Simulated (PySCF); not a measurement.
Gas-phase reaction: 2 AlH + 5 H2 + N2 ⇌ 2 AlH3.NH3

Energies from PySCF, thermal terms from the rigid-rotor harmonic-oscillator model, ideal gas at 1 bar. † marks an energy on the PBE0/def2-TZVP geometry and frequencies. MP2 and CCSD(T) freeze the core. All species are closed-shell singlets. B3LYP is the form with VWN-RPA correlation. Adducts (AlH3.NH3) have no counterpoise correction, and HF, PBE, BLYP, B3LYP and PBE0 lack dispersion. AlH3.NH3: computed as isolated molecules; such fragments, hydroxides, amides, oligomers or adducts are transient or little studied in the gas. MP2 isn't extrapolated to the basis-set limit; its ΔH°(298 K) is -584.2 kJ in def2-SVP and -572.2 kJ in def2-TZVPP. CCSD(T) isn't extrapolated to the basis-set limit; its ΔH°(298 K) is -551.5 kJ in def2-SVP and -547.7 kJ in def2-TZVPP. The harmonic model lacks anharmonicity and excited electronic states, which grow with temperature; levels with a mode under 35 cm⁻¹ are left out.

ΔH° and ΔS° at 298 K: B3LYP/def2-TZVP† -528 kJ, -679 J/K; CCSD(T)/def2-SVP† -551 kJ, -679 J/K; CCSD(T)/def2-TZVPP† -548 kJ, -679 J/K; HF/def2-TZVP† -521 kJ, -679 J/K; MP2/def2-SVP† -584 kJ, -679 J/K.

### Question
With the heat capacities included, give log10 K (1 bar) at 600, 1200, 1600, 2000, 2500 K from B3LYP/def2-TZVP†, CCSD(T)/def2-SVP†, CCSD(T)/def2-TZVPP†, HF/def2-TZVP†, MP2/def2-SVP†.

### Answer
| T (K) | B3LYP/def2-TZVP† | CCSD(T)/def2-SVP† | CCSD(T)/def2-TZVPP† | HF/def2-TZVP† | MP2/def2-SVP† |
|---|---|---|---|---|---|
| 600 | 9.9 | 12.0 | 11.6 | 9.3 | 14.8 |
| 1200 | -13.6 | -12.5 | -12.7 | -13.9 | -11.1 |
| 1600 | -19.3 | -18.5 | -18.6 | -19.5 | -17.4 |
| 2000 | -22.5 | -21.9 | -22.0 | -22.7 | -21.1 |
| 2500 | -25.0 | -24.5 | -24.6 | -25.2 | -23.8 |
